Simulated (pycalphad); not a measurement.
# Effect of Ta content in Ti-Ta

CALPHAD calculation (pycalphad, COST 507 light-alloy database (1999)), 1 atm. These are 1990s assessments: newer ones move some temperatures and phases. Amounts are mole fractions of atoms. Diffusion is slow at the low end, where real alloys seldom reach equilibrium.

| alloy | liquidus (°C) | first solid | solidus (°C) | phases at 527 °C |
|---|---|---|---|---|
| Ti-23.98Ta (wt.%) | 1763 | BCC_A2 | 1728 | HCP_A3 0.93, BCC_A2 0.07 |
| Ti-33.05Ta (wt.%) | 1807 | BCC_A2 | 1757 | HCP_A3 0.87, BCC_A2 0.13 |
| Ti-40.76Ta (wt.%) | 1850 | BCC_A2 | 1785 | HCP_A3 0.81, BCC_A2 0.19 |
| Ti-62.72Ta (wt.%) | 2019 | BCC_A2 | 1897 | HCP_A3 0.57, BCC_A2 0.43 |

BCC_A2 is bcc; HCP_A3 is hcp.
